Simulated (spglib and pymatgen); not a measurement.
Space group C2/c (No. 15); a = 10.091 Å, b = 8.941 Å, c = 5.559 Å, α = 90.00°, β = 107.77°, γ = 90.00°

| atom | site | symmetry | x | y | z |
|---|---|---|---|---|---|
| Na | 4e | 2 | 0.0000 | 0.6980 | 0.2500 |
| Ga | 4e | 2 | 0.0000 | 0.0947 | 0.2500 |
| Ge | 8f | 1 | 0.2117 | 0.4045 | 0.2758 |
| O | 8f | 1 | 0.1429 | 0.2262 | 0.1960 |
| O | 8f | 1 | 0.1034 | 0.0808 | 0.6269 |
| O | 8f | 1 | 0.3626 | 0.0095 | 0.5080 |

Task: List all atoms of the conventional cell.

Result: 40 atoms, in fractional coordinates:

```json
[
 {"atom": "Na", "x": "0.0000", "y": "0.3020", "z": "0.7500"},
 {"atom": "Na", "x": "0.0000", "y": "0.6980", "z": "0.2500"},
 {"atom": "Na", "x": "0.5000", "y": "0.1980", "z": "0.2500"},
 {"atom": "Na", "x": "0.5000", "y": "0.8020", "z": "0.7500"},
 {"atom": "Ga", "x": "0.0000", "y": "0.0947", "z": "0.2500"},
 {"atom": "Ga", "x": "0.0000", "y": "0.9053", "z": "0.7500"},
 {"atom": "Ga", "x": "0.5000", "y": "0.4053", "z": "0.7500"},
 {"atom": "Ga", "x": "0.5000", "y": "0.5947", "z": "0.2500"},
 {"atom": "Ge", "x": "0.2117", "y": "0.4045", "z": "0.2758"},
 {"atom": "Ge", "x": "0.2117", "y": "0.5955", "z": "0.7758"},
 {"atom": "Ge", "x": "0.2883", "y": "0.0955", "z": "0.7242"},
 {"atom": "Ge", "x": "0.2883", "y": "0.9045", "z": "0.2242"},
 {"atom": "Ge", "x": "0.7117", "y": "0.0955", "z": "0.7758"},
 {"atom": "Ge", "x": "0.7117", "y": "0.9045", "z": "0.2758"},
 {"atom": "Ge", "x": "0.7883", "y": "0.4045", "z": "0.2242"},
 {"atom": "Ge", "x": "0.7883", "y": "0.5955", "z": "0.7242"},
 {"atom": "O", "x": "0.1429", "y": "0.2262", "z": "0.1960"},
 {"atom": "O", "x": "0.1429", "y": "0.7738", "z": "0.6960"},
 {"atom": "O", "x": "0.3571", "y": "0.2738", "z": "0.8040"},
 {"atom": "O", "x": "0.3571", "y": "0.7262", "z": "0.3040"},
 {"atom": "O", "x": "0.6429", "y": "0.2738", "z": "0.6960"},
 {"atom": "O", "x": "0.6429", "y": "0.7262", "z": "0.1960"},
 {"atom": "O", "x": "0.8571", "y": "0.2262", "z": "0.3040"},
 {"atom": "O", "x": "0.8571", "y": "0.7738", "z": "0.8040"},
 {"atom": "O", "x": "0.1034", "y": "0.0808", "z": "0.6269"},
 {"atom": "O", "x": "0.1034", "y": "0.9192", "z": "0.1269"},
 {"atom": "O", "x": "0.3966", "y": "0.4192", "z": "0.3731"},
 {"atom": "O", "x": "0.3966", "y": "0.5808", "z": "0.8731"},
 {"atom": "O", "x": "0.6034", "y": "0.4192", "z": "0.1269"},
 {"atom": "O", "x": "0.6034", "y": "0.5808", "z": "0.6269"},
 {"atom": "O", "x": "0.8966", "y": "0.0808", "z": "0.8731"},
 {"atom": "O", "x": "0.8966", "y": "0.9192", "z": "0.3731"},
 {"atom": "O", "x": "0.1374", "y": "0.4905", "z": "0.4920"},
 {"atom": "O", "x": "0.1374", "y": "0.5095", "z": "0.9920"},
 {"atom": "O", "x": "0.3626", "y": "0.0095", "z": "0.5080"},
 {"atom": "O", "x": "0.3626", "y": "0.9905", "z": "0.0080"},
 {"atom": "O", "x": "0.6374", "y": "0.0095", "z": "0.9920"},
 {"atom": "O", "x": "0.6374", "y": "0.9905", "z": "0.4920"},
 {"atom": "O", "x": "0.8626", "y": "0.4905", "z": "0.0080"},
 {"atom": "O", "x": "0.8626", "y": "0.5095", "z": "0.5080"}
]
```

Coordinates from mp-1020596 of the Materials Project (computed, not measured). Worked out with spglib and pymatgen to 0.01 Å.
